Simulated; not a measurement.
# Band edges and screening of 2H-MOSe layers

How do lattice constant, gap, band edges against the vacuum and out-of-plane screening change with the metal?

**Method.** Plane waves with PAW datasets (the program's set soft_2), PBE with D3(BJ) or D4 dispersion as listed, spin-polarised where a moment is listed. Cell and atoms are relaxed, then single points with 18 Å of vacuum and a dipole correction give the bands along the symmetry path and the vacuum levels; the slope of the dipole p over the fields up to 0.1 V/Å along the normal (atoms held, so electronic screening alone; stronger fields, where run, are left out of the fit) is quoted as p/(ε₀AE), the thickness of a perfect conductor with the same dipole.

The runs side by side:

```tsv
layer	upper / lower face	dispersion	moment (μB a cell)	a (Å)	gap (eV)	ionisation energy (eV)	affinity (eV)	work function (eV)	vacuum step (eV)	outer atoms apart (Å)	equivalent conductor (Å)
2H-VOSe	O / Se	D3	0.7	3.01	none	-	-	5.81	+1.14	2.69	4.44
2H-MoOSe	O / Se	D3	-	3.05	0.89	6.48	5.59	-	+2.35	2.89	4.56
2H-TaOSe	O / Se	D3	0.7	3.19	none	-	-	5.40	+0.43	2.84	4.49
2H-NbOSe	O / Se	D3	0.7	3.20	none	-	-	5.52	+0.45	2.83	4.51
```

**Answer.** The rows are sorted by lattice constant, from 3.01 Å (2H-VOSe) to 3.20 Å (2H-NbOSe). 1 of the 4 layers has a gap over 0.05 eV: 2H-MoOSe, 0.89 eV. The equivalent conductor thickness less the distance between the outer atoms runs from +1.6 to +1.7 Å. The work functions of the gapless layers run from 5.40 eV (2H-TaOSe) to 5.81 eV (2H-VOSe). Layers without a mirror or inversion between their faces carry a dipole and a step between the vacuum levels, largest in 2H-MoOSe, 2.35 eV. 2H-VOSe, 2H-TaOSe and 2H-NbOSe keep a moment.

**Limits.** PBE gaps usually lie under quasiparticle gaps, and spin-orbit coupling and excitons are left out. The layers are built from prototypes, and no phonons were run to test their stability; OH-capped layers and open-shell layers run without spin are not listed. In the rows with elements from Sb on, spin-orbit coupling can change gaps by tenths of an eV. Edges and work functions are for the upper face; the vacuum step is the upper vacuum level less the lower. Spin-polarised layers come from one ferromagnetic start in the smallest cell, without a Hubbard term, so a missing gap can be the functional's fault. The table is a selection: not every member that was run is listed.

Measured cost of this study's runs, whether or not they are used above (3 atoms, cutoff 420 eV), on shared hosts:

| run | level | formula | k-mesh | hardware | runs | wall time |
| --- | --- | --- | --- | --- | --- | --- |
| cell relaxation | PBE-D3(BJ), spin-polarised | VSeO | 12×12×1 | 2 threads of Arm Neoverse V2 | 1 | 95 s |
| SCF, bands and DOS | PBE-D3(BJ), spin-polarised | VSeO | 18×18×1 | 2 threads of Arm Neoverse V2 | 1 | 22 s |
| SCF and bands | PBE-D3(BJ), spin-polarised | VSeO | 18×18×1 | 2 threads of Arm Neoverse V2 | 2 | 22 s each |
| cell relaxation | PBE-D3(BJ) | MoSeO | 12×12×1 | 2 threads of Arm Neoverse N1 | 1 | 2.7 min |
| SCF, bands and DOS | PBE-D3(BJ) | MoSeO | 18×18×1 | 2 threads of Arm Neoverse N1 | 2 | 64 s each |
| SCF and bands | PBE-D3(BJ) | MoSeO | 18×18×1 | 2 threads of Arm Neoverse N1 | 4 | 43 to 51 s each |
| SCF and bands | PBE, spin-orbit | MoSeO | 12×12×1 | 2 threads of Arm Neoverse N1 | 2 | 1.7 to 2.1 min each |
| cell relaxation | PBE-D3(BJ), spin-polarised | TaSeO | 12×12×1 | 2 threads of Intel Xeon at 2.60GHz (Ice Lake) | 1 | 96 s |
| SCF, bands and DOS | PBE-D3(BJ), spin-polarised | TaSeO | 18×18×1 | 2 threads of Intel Xeon at 2.60GHz (Ice Lake) | 1 | 22 s |
| SCF and bands | PBE-D3(BJ), spin-polarised | TaSeO | 18×18×1 | 2 threads of Intel Xeon at 2.60GHz (Ice Lake) | 2 | 21 s each |
| cell relaxation | PBE-D3(BJ), spin-polarised | NbSeO | 12×12×1 | 2 threads of Arm Neoverse V1 | 1 | 2 min |
| SCF, bands and DOS | PBE-D3(BJ), spin-polarised | NbSeO | 18×18×1 | 2 threads of Arm Neoverse V1 | 1 | 34 s |
| SCF and bands | PBE-D3(BJ), spin-polarised | NbSeO | 18×18×1 | 2 threads of Arm Neoverse V1 | 2 | 33 s each |

[Logs are printed without paths, hosts, clocks, repeated set-up lines and the standing remarks that a program may print on its own settings, such as how far it seeks lower states.]
